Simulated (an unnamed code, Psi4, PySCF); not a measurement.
HNa, charge +1, doublet, at a GFN2-xTB geometry (such geometries of metal compounds can be far from the true shape) (a state made from the parent by changing its charge; the spin is typed, not shown lowest). Base run: REVPBE/def2-SVP in PySCF.

Input for PySCF:
```python
from pyscf import gto, scf, dft

mol = gto.Mole()
mol.atom = '''
    Na   -0.00000000   -0.00000000   -0.20220570
    H     0.00000000    0.00000000    2.22426270
'''
mol.basis = 'def2-svp'
mol.charge = 1
mol.spin = 1
mol.verbose = 4
mol.build()

mf = dft.UKS(mol)
mf.xc = 'revpbe'
mf.kernel()
```

The same geometry, method and basis name were run in the unnamed code and Psi4 and PySCF, at each program's defaults and at the settings that a row names. The base is PySCF at its defaults. Differences at the defaults can come from grids, fitting, cores and function types together.

```csv
code and settings,ΔE vs base (µEh),basis functions,E (Eh),SCF cycles
"PySCF, defaults (exact integrals, its default grid, spherical functions)",0.0,20,-162.48848,6
"Psi4, defaults (density fitting with its default set, its default grid, spherical functions)",-33.7,20,-162.48851,5
"unnamed code, defaults (factorised integrals, its default grid, spherical functions)",-0.3,20,-162.48848,-
"PySCF, density fitting with def2-universal-jkfit",-36.4,20,-162.48851,6
"PySCF, fine grid",-0.1,20,-162.48848,6
"Psi4, exact integrals, spherical functions, fine grid",0.0,20,-162.48848,6
"unnamed code, high accuracy",-0.1,20,-162.48848,-
```

Open shells are given as the SCF converged; they aren't shown to be the lowest states, and a large step between rows can be another state.
